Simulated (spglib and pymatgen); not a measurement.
```cif
data_C18La14Os8
_chemical_formula_sum 'La14 Os8 C18'
_space_group_name_H-M_alt 'C2/m'
_space_group_IT_number 12
_space_group_name_Hall '-C 2y'
_cell_length_a 12.01228
_cell_length_b 5.43740
_cell_length_c 11.97788
_cell_angle_alpha 90.000
_cell_angle_beta 110.845
_cell_angle_gamma 90.000
loop_
_atom_site_label
_atom_site_type_symbol
_atom_site_symmetry_multiplicity
_atom_site_Wyckoff_symbol
_atom_site_fract_x
_atom_site_fract_y
_atom_site_fract_z
_atom_site_occupancy
La1 La 4 i 0.37340 0.00000 0.15620 1
La2 La 4 i 0.14630 0.00000 0.32190 1
La3 La 4 i 0.13850 0.00000 0.61770 1
La4 La 2 a 0.00000 0.00000 0.00000 1
Os1 Os 4 i 0.14200 0.50000 0.14110 1
Os2 Os 4 i 0.06590 0.50000 0.42800 1
C1 C 4 i 0.61440 0.00000 0.29010 1
C2 C 4 i 0.07930 0.00000 0.82030 1
C3 C 4 i 0.39300 0.00000 0.38820 1
C4 C 4 i 0.30310 0.50000 0.14480 1
C5 C 2 b 0.00000 0.50000 0.00000 1
```

Task: List the strongest reflections for Fe Kα radiation (λ = 1.93735 Å).

Result: Simulated powder pattern, Fe Kα, λ = 1.93735 Å (kinematic, ideal powder, no thermal factors, no anomalous dispersion; the 30 strongest lines at most, above 1 %, up to 2θ = 90°):

| 2θ (°) | I/Imax (%) | hkl |
|---|---|---|
| 9.93 | 12 | (001) |
| 22.63 | 12 | (-2 0 2) |
| 22.83 | 27 | (110) |
| 34.97 | 42 | (-3 1 1) |
| 35.04 | 13 | (-1 1 3) |
| 36.26 | 11 | (-3 1 2) |
| 40.24 | 93 | (-3 1 3) |
| 40.38 | 35 | (400) |
| 40.50 | 23 | (004) |
| 40.92 | 60 | (311) |
| 40.98 | 100 | (113) |
| 41.02 | 17 | (-4 0 3) |
| 41.75 | 98 | (020) |
| 43.57 | 28 | (-1 1 4) |
| 51.92 | 12 | (402) |
| 59.48 | 24 | (420) |
| 59.57 | 16 | (024) |
| 59.96 | 12 | (-4 2 3) |
| 68.72 | 11 | (422) |
| 69.39 | 15 | (404) |
| 72.83 | 10 | (-7 1 3) |
| 73.03 | 11 | (-3 1 7) |
| 74.04 | 10 | (-2 2 6) |
| 74.56 | 12 | (-7 1 1) |
| 75.19 | 17 | (-3 3 3) |
| 75.65 | 11 | (331) |
| 75.69 | 19 | (133) |
| 83.49 | 14 | (117) |
| 84.37 | 18 | (424) |
| 86.94 | 10 | (-6 2 6) |

The structure is the DFT-relaxed one (GGA, GGA+U or r2SCAN) of Materials Project entry mp-570292. Worked out with spglib and pymatgen to 0.01 Å.
